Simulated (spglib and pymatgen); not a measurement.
Space group P6₃mc (No. 186); a = 5.8868 Å, b = 5.8868 Å, c = 14.5760 Å, α = 90.00°, β = 90.00°, γ = 120.00°

| atom | site | symmetry | x | y | z |
|---|---|---|---|---|---|
| Ba | 2b | 3m. | 0.3333 | 0.6667 | 0.4088 |
| Ba | 2b | 3m. | 0.3333 | 0.6667 | 0.1040 |
| Ba | 2a | 3m. | 0.0000 | 0.0000 | 0.2412 |
| Cu | 2b | 3m. | 0.6667 | 0.3333 | 0.1455 |
| Sb | 2a | 3m. | 0.0000 | 0.0000 | 0.4983 |
| Sb | 2b | 3m. | 0.6667 | 0.3333 | 0.3335 |
| O | 6c | .m. | 0.3313 | 0.1657 | 0.4129 |
| O | 6c | .m. | 0.5104 | 0.0208 | 0.2517 |
| O | 6c | .m. | 0.3231 | 0.1615 | 0.0742 |

Problem. Do the factor-group analysis of the Γ-point phonons.

Solution. Point group 6mm, 30 atoms in the primitive cell, 90 modes. Γ = 12A1 + 3A2 + 12B1 + 3B2 + 15E1 + 15E2. Acoustic: A1 + E1. IR active: 11A1 + 14E1. Raman active: 11A1 + 14E1 + 15E2. Silent: 3A2 + 12B1 + 3B2. (Labels as in phonopy's character tables, standard setting.)

Coordinates from mp-17145 of the Materials Project (computed, not measured). Analysis: spglib and pymatgen, 0.01 Å.
